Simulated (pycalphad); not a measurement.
# Effect of Cu content in Al-Cu-Zn

Computed with pycalphad from the COST 507 light-alloy database (1999), at 1 atm. The database dates from 1999; later assessments differ in places, in temperatures and in the compounds included. The system is extrapolated from its subsystems; higher-order compounds may be missing. Phase fractions are per mole of atoms. Kinetics are ignored, which matters at the lower temperatures.

```
alloy                 liquidus (K)  first solid  solidus (K)                     phases at 375 K
--------------------  ------------  -----------  -----------  ----------------------------------
Al-0.09Cu-1Zn (at.%)           929       FCC_A1          919  FCC_A1 1.00, ALCU_THETA under 0.01
Al-0.35Cu-1Zn (at.%)           927       FCC_A1          903        FCC_A1 0.99, ALCU_THETA 0.01
Al-0.53Cu-1Zn (at.%)           926       FCC_A1          893        FCC_A1 0.98, ALCU_THETA 0.02
Al-1.05Cu-1Zn (at.%)           923       FCC_A1          865        FCC_A1 0.97, ALCU_THETA 0.03
Al-1.4Cu-1Zn (at.%)            921       FCC_A1          848        FCC_A1 0.96, ALCU_THETA 0.04
```

Database names, with the compositions (at.%) that they take in these runs: ALCU_THETA: Al 67 Cu 32. FCC_A1 is fcc.
